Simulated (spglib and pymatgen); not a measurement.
Space group Ibam (No. 72); a = 7.537 Å, b = 14.321 Å, c = 6.199 Å, α = β = γ = 90.00°

```csv
atom,site,symmetry,x,y,z
Cs,8j,..m,0.3335,0.3514,0.0000
Si,4b,222,0.0000,0.5000,0.2500
P,8j,..m,0.3499,0.0860,0.0000
```

Problem. How many optical modes are there at Γ, of which symmetry, and which show in IR and Raman spectra?

Solution. Point group mmm, 10 atoms in the primitive cell, 30 modes. Γ = 4Ag + 5B1g + 3B2g + 3B3g + 2Au + 3B1u + 5B2u + 5B3u. Acoustic: B1u + B2u + B3u. IR active: 2B1u + 4B2u + 4B3u. Raman active: 4Ag + 5B1g + 3B2g + 3B3g. Silent: 2Au. (Labels as in phonopy's character tables, standard setting.)

The structure is the DFT-relaxed one (GGA, GGA+U or r2SCAN) of Materials Project entry mp-8932. Analysis: spglib and pymatgen, 0.01 Å.
